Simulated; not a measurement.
# GeH2 (model cell, started as rutile): following an unstable mode, part 2 of 2

Wanted: the energy along a soft mode of GeH2 (model cell, started as rutile) and the structure at the end.

DFT PBEsol, scalar-relativistic, plane waves, PAW.

So far, highest frequency on the path or at a solved wavevector (cm⁻¹): step 2 (the dispersion) 1121. Also lowest frequency on the path (cm⁻¹): step 2 -829.

The structure was built from a prototype and need not be the compound's stable phase.

### Step 4. The mode frozen in, largest atomic shift 0.32 Å

The atoms are moved along the unstable eigenvector, the largest shift by 0.32 Å, with the cell fixed.

Contents of input.yaml:

```yaml
crystal:
  lattice:
    - [4.3161536403, 0.0, 3.2501309717]
    - [4.3161536403, 0.0, -3.2501309717]
    - [0.0, 4.3161536403, 3.2501309717]
  atoms:
    - { symbol: Ge, position: [0.0, 0.0, 0.0] }
    - { symbol: Ge, position: [0.5, 0.5, 0.0] }
    - { symbol: Ge, position: [0.25, 0.2497805055, 0.4997805055] }
    - { symbol: Ge, position: [0.75, 0.7502194945, 0.5002194945] }
    - { symbol: H, position: [0.0492287854, 0.2603982348, 0.3096270202] }
    - { symbol: H, position: [0.4507712146, 0.8588558055, 0.3096270202] }
    - { symbol: H, position: [-0.0492287854, 0.7396017652, 0.6903729798] }
    - { symbol: H, position: [0.5492287854, 0.1411441945, 0.6903729798] }
    - { symbol: H, position: [0.5596270202, 0.2573506446, 0.1977236245] }
    - { symbol: H, position: [0.0596270202, 0.7426493554, 0.1830223352] }
    - { symbol: H, position: [0.9403729798, 0.2573506446, 0.8169776648] }
    - { symbol: H, position: [0.4403729798, 0.7426493554, 0.8022763755] }
kpoints:
  mp_grid: { grid: [8, 8, 8] }
hamiltonian:
  xc: pbesol
scf:
  occupations: { method: methfessel_paxton, width: 0.15 }
output:
  forces: true
  stress: true
  eigenvalues: true
```

The run is started by

```
dft run input.yaml --threads 8 --pin off --max-ram 14336MiB --backend cpu --events-out ev --progress --plain --runs-dir out
```

Numbers of over 12 decimals in the logs are rounded to 6 here.

Output:

```text
[...]
Crystal: 12 atoms, lattice volume = 121.095 Å³
Basis set: ecut = 420 eV, 2323 PW (Γ), exchange–correlation on 80×80×80 points (8 copies of the dense FFT grid, shifted against one another)
Bands: 44, of which v1, the nominal top of the filled ones, is band 32 counted from 1 (31 counted from 0)
Symmetry: 8 space group operations
[...]
k-points: 95 of 512
[...]
k-point 0: bands = [... 28 lower, 1.8114, 2.0999, 4.4167, 5.5103, 6.6683, 8.3645, 9.0102, 9.7944, ... 8 higher]
  k-point 1: bands = [... 28 lower, 2.5907, 2.8204, 4.4886, 5.7364, 6.5500, 8.4624, 9.1270, 9.3392, ... 8 higher]
  k-point 2: bands = [... 28 lower, 3.7451, 3.9538, 4.4833, 6.3364, 6.5394, 7.8528, 8.7237, 9.9268, ... 8 higher]
  k-point 94: bands = [... 28 lower, 3.0823, 3.0855, 6.6594, 7.4663, 9.3690, 10.0138, 10.4028, 10.8257, ... 8 higher]
[key lines of the parts left out:]
SCF converged after 8 iterations
Free energy (F): -17133.721771 eV
Fermi energy:    7.031782 eV
P = ⅓ Tr σ = 1.7741 GPa (17.741 kbar)
```

Elapsed: 3.4 s, on 8 threads of Arm Neoverse V2, shared host; peak memory 0.78 GiB; 25 s of CPU time.

Numbers from this step:

```yaml
pressure: 1.774 GPa
energy_from_the_undistorted_cell: -18.76 meV/atom
```

The energy, extrapolated to zero smearing, is -18.76 meV/atom against the undistorted cell.

The run ends at a pressure of 1.77 GPa, with forces up to 0.14 eV/Å.

### Step 5. Energy along the mode, all amplitudes (two of the runs are shown above)

An imaginary frequency means negative curvature, so the energy should fall and then rise again as anharmonic terms take over.

Numbers from this step:

* depth at the lowest point sampled: 18.76 meV/atom
* largest atomic shift at that point: 0.32 Å

Energy from the parent against largest atomic shift:

| largest atomic shift (Å) | energy from the parent (meV/atom) |
| --- | --- |
| 0.000 | 0 |
| 0.040 | -0.513 |
| 0.080 | -1.93 |
| 0.140 | -5.56 |
| 0.220 | -12.1 |
| 0.320 | -18.8 |
| 0.450 | -15.1 |
| 0.600 | 21.8 |

Displacement at unit largest shift by atom:

| atom | x (Å) | y (Å) | z (Å) | size |
| --- | --- | --- | --- | --- |
| Ge1 | 0.00 | 0.00 | 0.00 | 0.00 |
| Ge2 | 0.00 | 0.00 | 0.00 | 0.00 |
| Ge3 | 0.00 | 0.00 | 0.00 | 0.00 |
| Ge4 | 0.00 | 0.00 | 0.00 | 0.00 |
| H5 | 0.00 | 0.00 | 1.00 | 1.00 |
| H6 | 0.00 | 0.00 | -1.00 | 1.00 |
| H7 | 0.00 | 0.00 | -1.00 | 1.00 |
| H8 | 0.00 | 0.00 | 1.00 | 1.00 |
| H9 | 0.10 | 0.10 | 0.00 | 0.14 |
| H10 | -0.10 | -0.10 | 0.00 | 0.14 |
| H11 | 0.10 | 0.10 | 0.00 | 0.14 |
| H12 | -0.10 | -0.10 | 0.00 | 0.14 |

The lowest of the steps tried is at 0.32 Å, 18.8 meV/atom below the parent; the bottom of the well need not coincide with a step.

### Step 6. Relaxation from the frozen mode

Starting from the lowest point found, all atoms and the cell are let go, so that strain and other modes of the same symmetry can join in.

Edit input.yaml of step 4 so:

```diff
@@ -28 +28,6 @@
   eigenvalues: true
+relax:
+  adjacent_minimum: "off"
+  f_tol: 0.002
+  max_steps: 120
+  cell: { stress_tol: 0.03 }
```

Output:

```text
[...]
Crystal: 12 atoms, lattice volume = 121.095 Å³
Basis set: ecut = 420 eV, 2323 PW (Γ), exchange–correlation on 80×80×80 points (8 copies of the dense FFT grid, shifted against one another)
Bands: 44, of which v1, the nominal top of the filled ones, is band 32 counted from 1 (31 counted from 0)
Symmetry: 8 space group operations
[...]
k-points: 95 of 512
[...]
SCF iter   1: F=—  HF=-17133.742105 eV  |F-HF|=—  |Δ(HF+E_count)|=         —  Δρ=7.59e-3  dr2=5.65e-2  ethr=1.77e-3  ⟨swp⟩=5.6  Hψ=15964  notcnv=0  defer=16
[...]
SCF iter   8: F=-17133.721771 eV  HF=-17133.721771 eV  |F-HF|=9.68e-8  |Δ(HF+E_count)|=   3.63e-9  S|Δr|=    0.00e0  Δρ=7.34e-6  dr2=3.87e-8  ethr=1.56e-10  ⟨swp⟩=8.5  Hψ=17056  notcnv=0
SCF 1 converged in 8 iterations: F = -17133.721771 eV  dr2 = 3.87e-8
[...]
relax step   1: F+E_penalty+E_count = -17133.72177114 eV  Δ(F+E_penalty+E_count) = +0.000e0 eV  max|allowed force component| = 1.056e-1 eV/Å  Δτ_max = 0.0000 Å  P = +1.774 GPa  Ω = 121.095 Å³  (8 SCF iters, dr2 threshold 1.00e-7 eV, accepted)
Crystal: 12 atoms, lattice volume = 125.369 Å³
Basis set: ecut = 420 eV, 2435 PW (Γ), exchange–correlation on 80×80×80 points (8 copies of the dense FFT grid, shifted against one another)
[...]
SCF iter   7: F=-17133.795563 eV  HF=-17133.795563 eV  |F-HF|=2.24e-8  |Δ(HF+E_count)|=   3.22e-7  S|Δr|=    0.00e0  Δρ=8.39e-6  dr2=1.65e-7  ethr=1.87e-9  ⟨swp⟩=5.5  Hψ=15224  notcnv=0
SCF 2 converged in 7 iterations: F = -17133.795563 eV  dr2 = 1.65e-7
[...]
relax step   2: F+E_penalty+E_count = -17133.79556332 eV  Δ(F+E_penalty+E_count) = -7.379e-2 eV  max|allowed force component| = 1.413e-1 eV/Å  Δτ_max = 0.1196 Å  P = -1.144 GPa  Ω = 125.369 Å³  energy of the carried Pulay correction = -3.468e-3 eV  (7 SCF iters, dr2 threshold 1.20e-6 eV, accepted)
Crystal: 12 atoms, lattice volume = 123.857 Å³
Basis set: ecut = 420 eV, 2391 PW (Γ), exchange–correlation on 80×80×80 points (8 copies of the dense FFT grid, shifted against one another)
[...]
SCF iter   5: F=-17133.809488 eV  HF=-17133.809488 eV  |F-HF|=1.37e-7  |Δ(HF+E_count)|=   2.04e-6  S|Δr|=    0.00e0  Δρ=2.14e-5  dr2=6.58e-7  ethr=1.87e-9  ⟨swp⟩=2.8  Hψ=15818  notcnv=0
SCF 3 converged in 5 iterations: F = -17133.809488 eV  dr2 = 6.58e-7
relax step   3: F+E_penalty+E_count = -17133.80948828 eV  Δ(F+E_penalty+E_count) = -1.392e-2 eV  max|allowed force component| = 8.428e-2 eV/Å  Δτ_max = 0.0236 Å  P = -0.328 GPa  Ω = 123.857 Å³  energy of the carried Pulay correction = -2.255e-3 eV  (5 SCF iters, dr2 threshold 1.20e-6 eV, accepted)
[...]
relax step   4: F+E_penalty+E_count = -17133.81387140 eV  Δ(F+E_penalty+E_count) = -4.383e-3 eV  max|allowed force component| = 3.065e-2 eV/Å  Δτ_max = 0.0191 Å  P = +0.135 GPa  Ω = 123.589 Å³  energy of the carried Pulay correction = -2.038e-3 eV  (6 SCF iters, dr2 threshold 5.11e-7 eV, accepted)
[...]
relax step   5: F+E_penalty+E_count = -17133.81452560 eV  Δ(F+E_penalty+E_count) = -6.542e-4 eV  max|allowed force component| = 4.717e-3 eV/Å  Δτ_max = 0.0182 Å  P = -0.078 GPa  Ω = 123.842 Å³  energy of the carried Pulay correction = -2.243e-3 eV  (6 SCF iters, dr2 threshold 1.05e-7 eV, accepted)
[...]
relax step   6: F+E_penalty+E_count = -17133.81482526 eV  Δ(F+E_penalty+E_count) = -2.997e-4 eV  max|allowed force component| = 3.189e-3 eV/Å  Δτ_max = 0.0038 Å  P = -0.030 GPa  Ω = 123.679 Å³  energy of the carried Pulay correction = -2.111e-3 eV  (5 SCF iters, dr2 threshold 1.04e-7 eV, accepted)
[...]
relax step   7: F+E_penalty+E_count = -17133.81496338 eV  Δ(F+E_penalty+E_count) = -1.381e-4 eV  max|allowed force component| = 1.555e-3 eV/Å  Δτ_max = 0.0034 Å  P = -0.007 GPa  Ω = 123.556 Å³  energy of the carried Pulay correction = -2.012e-3 eV  (6 SCF iters, dr2 threshold 5.25e-9 eV, accepted)
[...]
relax step   8: F+E_penalty+E_count = -17133.81748077 eV  Δ(F+E_penalty+E_count) = -2.517e-3 eV  max|allowed force component| = 1.406e-3 eV/Å  Δτ_max = 0.0000 Å  P = +0.007 GPa  Ω = 123.556 Å³  stress off target by 5.21e-2 GPa  SCF on the basis re-selected at this cell (its energy is not comparable with the rows above)  (7 SCF iters)
[...]
relax step   9: F+E_penalty+E_count = -17133.81749280 eV  Δ(F+E_penalty+E_count) = -1.203e-5 eV  max|allowed force component| = 2.625e-4 eV/Å  Δτ_max = 0.0010 Å  P = +0.001 GPa  Ω = 123.567 Å³  energy of the carried Pulay correction = -6.028e-6 eV  (5 SCF iters, dr2 threshold 6.80e-9 eV, accepted)
[...]
SCF iter   6: F=-17133.817502 eV  HF=-17133.817502 eV  |F-HF|=1.46e-11  |Δ(HF+E_count)|=    0.00e0  S|Δr|=    0.00e0  Δρ=9.44e-8  dr2=7.23e-12  ethr=1.00e-12  ⟨swp⟩=4.4  Hψ=12324  notcnv=0
SCF 10 converged in 6 iterations: F = -17133.817502 eV  dr2 = 7.23e-12
relax step  10: F+E_penalty+E_count = -17133.81750246 eV  Δ(F+E_penalty+E_count) = -9.652e-6 eV  max|allowed force component| = 2.520e-4 eV/Å  Δτ_max = 0.0000 Å  P = +0.001 GPa  Ω = 123.567 Å³  stress off target by 1.78e-3 GPa  SCF on the basis re-selected at this cell (its energy is not comparable with the rows above)  (6 SCF iters)
[...]
SCF converged after 6 iterations
[...]
Free energy (F): -17133.817502 eV
[...]
Internal energy: -17133.816652 eV  (E = F + TS)
E sigma→0 (E₀):  -17133.817290 eV
Entropy (-TS):   -0.000850 eV (-0.071 meV/atom)
Fermi energy:    6.657354 eV
[...]
--- Forces (eV/Å), atoms counted from 1 ---
  atom   1  Ge     0.00000000    -0.00000000    -0.00000000
  atom   2  Ge     0.00000000    -0.00000000     0.00000000
  atom   3  Ge     0.00003774     0.00003774     0.00000000
  atom   4  Ge    -0.00003774    -0.00003774     0.00000000
  atom   5  H      0.00006276     0.00006276    -0.00001727
  atom   6  H      0.00006276     0.00006276     0.00001727
  atom   7  H     -0.00006276    -0.00006276     0.00001727
  atom   8  H     -0.00006276    -0.00006276    -0.00001727
  atom   9  H      0.00010125    -0.00025199     0.00000000
  atom  10  H      0.00025199    -0.00010125     0.00000000
  atom  11  H     -0.00025199     0.00010125     0.00000000
  atom  12  H     -0.00010125     0.00025199     0.00000000
  max |Σ_I F_I| component: 6.51e-19 eV/Å
--- Stress (GPa, compression-positive) ---
        0.000058      -0.000110       0.000000
       -0.000110       0.000058      -0.000000
        0.000000      -0.000000       0.001782
  P = ⅓ Tr σ = 0.0006 GPa (0.006 kbar)
--- Band table (eV; the first three rows and the last of 95) ---
  k-point 0: bands = [... 28 lower, 1.7644, 2.0447, 3.5406, 5.2170, 6.7846, 7.2468, 8.9618, 9.7947, ... 8 higher]
  k-point 1: bands = [... 28 lower, 2.5428, 2.7088, 3.6952, 5.4539, 6.6592, 7.3648, 9.0850, 9.3038, ... 8 higher]
  k-point 2: bands = [... 28 lower, 3.6544, 3.7626, 4.0507, 6.0758, 6.4637, 7.7122, 7.7897, 9.5865, ... 8 higher]
  k-point 94: bands = [... 28 lower, 2.9905, 3.0717, 5.8666, 7.2695, 8.6211, 9.0056, 9.5706, 10.5464, ... 8 higher]
--- Relaxed structure (8 steps of the walk, 8 accepted, 2 SCFs on fresh bases) ---
  F+E_penalty+E_count = -17133.81750246 eV   max|allowed force component| = 2.520e-4 eV/Å   (the final SCF, on the basis selected at the relaxed cell)
  cell:  # Å, volume = 123.5667 Å³
    - [4.276128, -0.014095, 3.378896]
    - [4.276128, -0.014095, -3.378896]
    - [-0.014095, 4.276128, 3.378896]
  atoms:
    - { symbol: Ge, position: [-3.537858187786688e-19, 0, 8.080150242101451e-19] }
    - { symbol: Ge, position: [0.5, 0.500000, 8.673617379884035e-19] }
    - { symbol: Ge, position: [0.250000, 0.263308, 0.513308] }
    - { symbol: Ge, position: [0.75, 0.736692, 0.486692] }
    - { symbol: H, position: [0.069064, 0.243752, 0.312816] }
    - { symbol: H, position: [0.430936, 0.881880, 0.312816] }
    - { symbol: H, position: [-0.069064, 0.756248, 0.687184] }
    - { symbol: H, position: [0.569064, 0.118120, 0.687184] }
    - { symbol: H, position: [0.563164, 0.270992, 0.207828] }
    - { symbol: H, position: [0.063164, 0.729008, 0.165845] }
    - { symbol: H, position: [0.936836, 0.270992, 0.834155] }
    - { symbol: H, position: [0.436836, 0.729008, 0.792172] }
```

It took 33 s on 8 threads; peak memory 0.84 GiB; 4.2 min of CPU time.

Relaxation path:

| step | energy less that of the first step (eV) | largest force component (eV/Å) | pressure (GPa) | volume (Å³) |
| --- | --- | --- | --- | --- |
| 1 | 0.0000 | 0.1056 | 1.77 | 121.09 |
| 2 | -0.0738 | 0.1413 | -1.14 | 125.37 |
| 3 | -0.0877 | 0.0843 | -0.33 | 123.86 |
| 4 | -0.0921 | 0.0307 | 0.13 | 123.59 |
| 5 | -0.0928 | 0.0047 | -0.08 | 123.84 |
| 6 | -0.0931 | 0.0032 | -0.03 | 123.68 |
| 7 | -0.0932 | 0.0016 | -0.01 | 123.56 |
| 8* | -0.0957 | 0.0014 | 0.01 | 123.56 |
| 9 | -0.0957 | 0.0003 | 0.00 | 123.57 |
| 10* | -0.0957 | 0.0003 | 0.00 | 123.57 |

Relaxation steps marked * repeat the geometry before them on a plane-wave basis chosen anew for their cell, so energy and pressure can jump there.

The run keeps the 8 symmetry operations that it works with, so distortions that break them were not tested.

| conventional cell, symmetrised | before | after | change |
| --- | --- | --- | --- |
| a (Å) | 6.104 | 6.067 | -0.6 % |
| b (Å) | 6.500 | 6.758 | +4.0 % |
| c (Å) | 6.104 | 6.027 | -1.3 % |
| volume (Å³/atom) | 10.09 | 10.30 | +2.0 % |

The atoms that moved most (Å, as changes of fractional coordinates times the final cell):

| atom | dx | dy | dz | length |
| --- | --- | --- | --- | --- |
| H7 | -0.014 | -0.014 | -0.134 | 0.135 |
| H8 | -0.014 | -0.014 | 0.134 | 0.135 |
| H6 | 0.014 | 0.014 | -0.134 | 0.135 |
| H5 | 0.014 | 0.014 | 0.134 | 0.135 |
| H12 | -0.073 | -0.043 | 0.000 | 0.085 |
| H10 | -0.043 | -0.073 | 0.000 | 0.085 |
| H9 | 0.073 | 0.043 | 0.000 | 0.085 |
| H11 | 0.043 | 0.073 | 0.000 | 0.085 |

Final coordinates:

```
Ge H
1.0
     4.27613   -0.01410    3.37890
     4.27613   -0.01410   -3.37890
    -0.01410    4.27613    3.37890
Ge H
4 8
Direct
  0.00000 0.00000 0.00000
  0.50000 0.50000 0.00000
  0.25000 0.26331 0.51331
  0.75000 0.73669 0.48669
  0.06906 0.24375 0.31282
  0.43094 0.88188 0.31282
  0.93094 0.75625 0.68718
  0.56906 0.11812 0.68718
  0.56316 0.27099 0.20783
  0.06316 0.72901 0.16584
  0.93684 0.27099 0.83416
  0.43684 0.72901 0.79217
```

This step gave:

* pressure: 6.32e-4 GPa
* volume per atom: 10.30 Å³

The distorted start has space group Imma; the relaxation ends in Imma.

### Step 7. Results

| Quantity | Value |
| --- | --- |
| unstable mode of the parent | q = (-0.5, -0.5, -0.5), 786i cm⁻¹ |
| depth at the lowest point sampled | 18.8 meV/atom |
| largest atomic shift at that point | 0.32 Å |
| space group reached (within 0.01 Å) | Imma |
| energy gained over the parent (first relaxation, on the mesh of the frozen mode) | 26.7 meV/atom |
| volume per atom, phase reached | 10.3 Å³ |

Along this mode the structure falls into Imma, 26.7 meV/atom below the parent. At the parent's cell the well is 18.76 meV/atom deep on the steps tried, with its lowest point at a shift of 0.32 Å. Relaxing atoms and cell changes the gain by +7.93 meV/atom against the lowest step (energies at zero smearing). The modes of the phase reached were not computed on this path. Of the 6 patterns followed to their end from this parent, this one ends 94.5 meV/atom above the lowest, P4_12_12. Each path keeps the symmetry of its pattern, so a lower phase may lie along a pattern not tried. The q mesh stands for a supercell only 6.5 Å across, so branches between the solved wavevectors are rough. With no gap, or one that is small against the smearing, the frequencies hang on the k mesh and the smearing, most of all near Kohn anomalies. The starting cell was built on a prototype and not taken from a measurement, so the phase need not exist.

[Logs are printed without paths, hosts, clocks, repeated set-up lines and the standing remarks that a program may print on its own settings, such as how far it seeks lower states.]

[Hosts, paths, dates, database ids (printed as entryN), source tags and the programs' standing remarks are cut or masked in the printed files.]
